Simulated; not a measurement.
In doubt: one-shot GW on d or f shells is unsure, so the values of those runs are not to be relied on.

Excitons in GaCuCCl4O (P-1).

The cell holds 16 atoms: 2 Ga, 2 Cu, 2 C, 8 Cl and 2 O. Cell: a = 6.877 Å, b = 7.015 Å, c = 8.759 Å, α = 81.0°, β = 69.5°, γ = 85.7°. It derives from GaCuCCl4O.

```yaml
crystal:
  lattice:
    - [6.87690, 0.00000, 0.00000]
    - [0.52223, 6.99604, 0.00000]
    - [3.07419, 1.14491, 8.12192]
  atoms:
    - { symbol: Ga, position: [0.20817, 0.75741, 0.76432] }
    - { symbol: Ga, position: [0.79183, 0.24259, 0.23568] }
    - { symbol: Cu, position: [0.02275, 0.73380, 0.22036] }
    - { symbol: Cu, position: [0.97725, 0.26620, 0.77964] }
    - { symbol: C, position: [0.28272, 0.77573, 0.21435] }
    - { symbol: C, position: [0.71728, 0.22427, 0.78565] }
    - { symbol: Cl, position: [0.92106, 0.75694, 0.98890] }
    - { symbol: Cl, position: [0.07894, 0.24306, 0.01110] }
    - { symbol: Cl, position: [0.78522, 0.95659, 0.38737] }
    - { symbol: Cl, position: [0.21478, 0.04341, 0.61263] }
    - { symbol: Cl, position: [0.84240, 0.45601, 0.38200] }
    - { symbol: Cl, position: [0.15760, 0.54399, 0.61800] }
    - { symbol: Cl, position: [0.48765, 0.69319, 0.82196] }
    - { symbol: Cl, position: [0.51235, 0.30681, 0.17804] }
    - { symbol: O, position: [0.43969, 0.81154, 0.21842] }
    - { symbol: O, position: [0.56031, 0.18846, 0.78158] }
```

Geometry: measured cell, ions relaxed with PBE. The runs that relaxed it are not among those shown.

A Bethe-Salpeter run (PBE orbitals; 4×2×2 mesh, bands v32 to c9, scissors 2.397 eV, screening to 150 eV, broadening 0.15 eV) has a direct gap of 5.56 eV among its transition levels and RPA ε∞ of 2.58, 2.72 and 2.88.

**Question.** How strongly is the lowest exciton bound, is it bright, and where is the triplet?

The lowest singlet lies at 3.013 eV, 2.550 eV below the direct gap of 5.563 eV and is bright. The lowest triplet lies 464 meV below the lowest singlet; electron-hole exchange lifts the singlet. Averaged over the axes and within the window, the tallest peak of ε₂ lies at 7.0 eV without the electron-hole interaction and at 6.8 eV with it (not always the same feature), and its height goes from 2.1 to 2.3; the share of the area under ε₂ that lies below the direct gap goes from 2 % (broadening alone) to 17 %. One cell of this mesh carries a screened Coulomb term of about 0.81 eV (Madelung constant of a cube times e² over ε∞ and the supercell's size, a rough estimate for this lattice), and the binding is 3.1 times that, so the term does not set it; only a second mesh can show it settled.

Limits: static screening, a rigid shift from a G0W0 run not at the basis limit; d shell near the gap, gap tends to lie low; no spin-orbit coupling; coarse k mesh.

Cost of the run (G0W0 and BSE, PBE, GaCuCCl4O, 16 atoms, k-mesh 4×2×2, cutoff 420 eV, 634 empty bands, screening cutoff 150 eV, plasmon pole): 64 s of wall time on 1 × NVIDIA H100 80GB HBM3 (shared by up to 6 runs) with 2 threads of AMD EPYC 7R13 (Zen 3), shared host.

[Paths, hosts, dates, memory and timing lines, banners, echoed tables and standing remarks are left out of the program output.]

[Logs are printed without paths, hosts, clocks, repeated set-up lines and the standing remarks that a program may print on its own settings, such as how far it seeks lower states.]

[Runs of the session that timed out or met a known fault of the program may be left out.]

[Cells called generated may have been cut or substituted from an entry of the Crystallography Open Database or the Materials Project.]

[Hosts, paths, dates, database ids (printed as entryN), source tags and the programs' standing remarks are cut or masked in the printed files.]
